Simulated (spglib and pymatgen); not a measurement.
Cs$_{2}$NaMnF$_{6}$ in Fm-3m

Space group Fm-3m (No. 225); a = b = c = 8.895 Å, α = β = γ = 90.00°

```tsv
atom	site	symmetry	x	y	z
Cs	8c	-43m	0.2500	0.2500	0.2500
Na	4b	m-3m	0.5000	0.5000	0.5000
Mn	4a	m-3m	0.0000	0.0000	0.0000
F	24e	4m.m	0.0000	0.0000	0.2246
```

### Question
Expand the sites to the full conventional cell.

### Answer
40 atoms, in fractional coordinates:

```tsv
atom	x	y	z
Cs	0.2500	0.2500	0.2500
Cs	0.2500	0.2500	0.7500
Cs	0.2500	0.7500	0.2500
Cs	0.2500	0.7500	0.7500
Cs	0.7500	0.2500	0.2500
Cs	0.7500	0.2500	0.7500
Cs	0.7500	0.7500	0.2500
Cs	0.7500	0.7500	0.7500
Na	0.0000	0.0000	0.5000
Na	0.0000	0.5000	0.0000
Na	0.5000	0.0000	0.0000
Na	0.5000	0.5000	0.5000
Mn	0.0000	0.0000	0.0000
Mn	0.0000	0.5000	0.5000
Mn	0.5000	0.0000	0.5000
Mn	0.5000	0.5000	0.0000
F	0.0000	0.0000	0.2246
F	0.0000	0.0000	0.7754
F	0.0000	0.2246	0.0000
F	0.0000	0.2754	0.5000
F	0.0000	0.5000	0.2754
F	0.0000	0.5000	0.7246
F	0.0000	0.7246	0.5000
F	0.0000	0.7754	0.0000
F	0.2246	0.0000	0.0000
F	0.2246	0.5000	0.5000
F	0.2754	0.0000	0.5000
F	0.2754	0.5000	0.0000
F	0.5000	0.0000	0.2754
F	0.5000	0.0000	0.7246
F	0.5000	0.2246	0.5000
F	0.5000	0.2754	0.0000
F	0.5000	0.5000	0.2246
F	0.5000	0.5000	0.7754
F	0.5000	0.7246	0.0000
F	0.5000	0.7754	0.5000
F	0.7246	0.0000	0.5000
F	0.7246	0.5000	0.0000
F	0.7754	0.0000	0.0000
F	0.7754	0.5000	0.5000
```

Coordinates from mp-554302 of the Materials Project (computed, not measured). Worked out with spglib and pymatgen to 0.01 Å.
